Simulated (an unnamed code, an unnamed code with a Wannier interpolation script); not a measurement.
An input for the unnamed code (TeMoO (2H monolayer (Janus))):

```yaml
crystal:
  lattice:
    - [3.1503785292, 0.0, 0.0]
    - [-1.5751892646, 2.7283078378, 0.0]
    - [0.0, 0.0, 29.2]
  atoms:
    - { symbol: Mo, position: [0.3333333333, 0.6666666667, 0.5158333136] }
    - { symbol: O, position: [0.6666666667, 0.3333333333, 0.5513428105] }
    - { symbol: Te, position: [0.6666666667, 0.3333333333, 0.4486571895] }
  periodic: [true, true, false]
kpoints:
  mp_grid: { grid: [12, 12, 1] }
  band_path:
    path:
      - [0, 0, 0]
      - [0.5, 0, 0]
      - [0.3333333333333, 0.3333333333333, 0]
      - [0, 0, 0]
    npoints: 10
hamiltonian:
  xc: pbesol
scf:
  occupations: { method: fermi_dirac, width: 0.02 }
  n_extra_bands: 123
output:
  eigenvalues: true
  fatbands: true
  write_density: true
  write_potential: true
  elf: true
  volumetric_format: npy
```

```sh
dft run input.yaml --threads 8 --pin off --max-ram 18432MiB --backend cpu --events-out ev --progress --plain --runs-dir out
```

Estimate wall time and host memory on 8 threads of Arm Neoverse N1, shared host.

It took 76 s; on shared hardware allow 38 s to 2.5 min. Peak host memory was 2.1 GiB. The sizes that set the cost: 4837 plane waves a state, 19 irreducible k points and 9 SCF cycles.

[Paths, hosts, dates, memory and timing lines, banners, echoed tables and standing remarks are left out of the program output.]

[Logs are printed without paths, hosts, clocks, repeated set-up lines and the standing remarks that a program may print on its own settings, such as how far it seeks lower states.]

[Runs of the session that timed out or met a known fault of the program may be left out.]

[Hosts, paths, dates, database ids (printed as entryN), source tags and the programs' standing remarks are cut or masked in the printed files.]
